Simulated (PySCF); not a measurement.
Computed properties of C3H8ClFSi, SMILES C[Si@H](F)CCCl

C₃H₈ClFSi, SMILES ClCC[Si@@H](F)C. Geometry: ωB97X-D3(BJ)/def2-SVP. The structure was generated by enumeration; whether it is a known compound was not checked. The values are those of a single conformer. All values are computed for the isolated molecule unless a solvent is named; none is compared with measurement here.

**Structure.** All 36 harmonic modes at ωB97X-D3(BJ)/def2-SVP (PySCF) are real, so it is a minimum. With heavy atoms numbered as in [CH3:1][Si@H:2]([F:3])[CH2:4][CH2:5][Cl:6], the shortest bond between them is C4–C5 at 1.522 Å and the longest Si2–C4 at 1.884 Å.

**Vibrations.** The strongest infrared lines (harmonic, unscaled, degenerate partners summed) lie at 901 cm⁻¹ (159 km/mol, H 73 %, Si 13 %, C 12 %), 959 cm⁻¹ (156 km/mol, H 49 %, Si 23 %, C 17 %, F 10 %), 2268 cm⁻¹ (131 km/mol, H 97 %). The softest mode is at 49 cm⁻¹ and the zero-point energy is 66.9 kcal/mol.

**Electronic structure.** CAM-B3LYP/def2-TZVP (PySCF) places the frontier levels at -9.72 and 1.57 eV, a gap of 11.29 eV, and gives a dipole moment of 3.59 D and a mean polarisability of 71.3 bohr³. PBE/def2-TZVP (PySCF) at the same geometry gives -6.92 and -0.34 eV, so its gap is 4.71 eV narrower. An orbital gap is neither the optical nor the fundamental gap.

**Excitations.** TDDFT-M06-2X/def2-SVPD (PySCF) has S1 at 7.26 eV (171 nm, f = 0.001, dark); the most intense of the 10 singlets computed lies at 8.77 eV (f = 0.09). T1 (TDA) is at 6.74 eV. TDDFT-PBE/def2-SVPD (PySCF) puts S1 at 6.68 eV. No vertical singlet excitation falls in the visible range (under 3.1 eV).

**NMR.** GIAO shifts at HF/pcSseg-1 (PySCF) (non-relativistic, atoms alike by connectivity averaged): ¹³C from 1.4 to 43.3 ppm against TMS; ¹H from 0.6 to 4.8 ppm against TMS; ²⁹Si at 16.9 ppm against TMS; ¹⁹F at -155.7 ppm against CFCl3. Without spin–orbit terms, shifts of atoms bonded to Cl or Br come out too high.

**Solvation.** SMD-B3LYP/def2-SVP (PySCF) gives -1.3 kcal/mol in water, -5.9 kcal/mol in acetonitrile, -6.2 kcal/mol in 2-propanol (1 M in both phases, gas-phase geometry); of these solvents 2-propanol holds the molecule best.
